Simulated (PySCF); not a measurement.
Gas-phase reaction: 3 BF2OH + 3 BH3 → 5 BH2F + HBO2 + HOF

Method: PySCF energies plus ideal-gas RRHO corrections (1 bar). † marks an energy on the PBE0/def2-TZVP geometry and frequencies; other levels use their own. MP2 freezes the core. 6-31G* has spherical d functions here. All species are closed-shell singlets. B3LYP is the form with VWN-RPA correlation. BF2OH, BH2F: computed as isolated molecules; such fragments, hydroxides, amides, oligomers or adducts are transient or little studied in the gas. MP2 isn't extrapolated to the basis-set limit.

| level | ΔH°(298 K), kJ |
|---|---|
| B3LYP/def2-TZVP† | [?] |
| BLYP/def2-TZVP† | [?] |
| HF/6-31G* | [?] |
| M06-2X/def2-TZVP† | [?] |
| MP2/def2-SVP† | 819 |
| PBE/def2-TZVP† | 735 |
| PBE0/def2-QZVP† | 795 |
| ωB97X-V/def2-TZVP† | 787 |

Problem. Fill in the missing entries.

Solution. 
- B3LYP/def2-TZVP†, ΔH°(298 K), kJ: 760
- BLYP/def2-TZVP†, ΔH°(298 K), kJ: 702
- HF/6-31G*, ΔH°(298 K), kJ: 860
- M06-2X/def2-TZVP†, ΔH°(298 K), kJ: 828
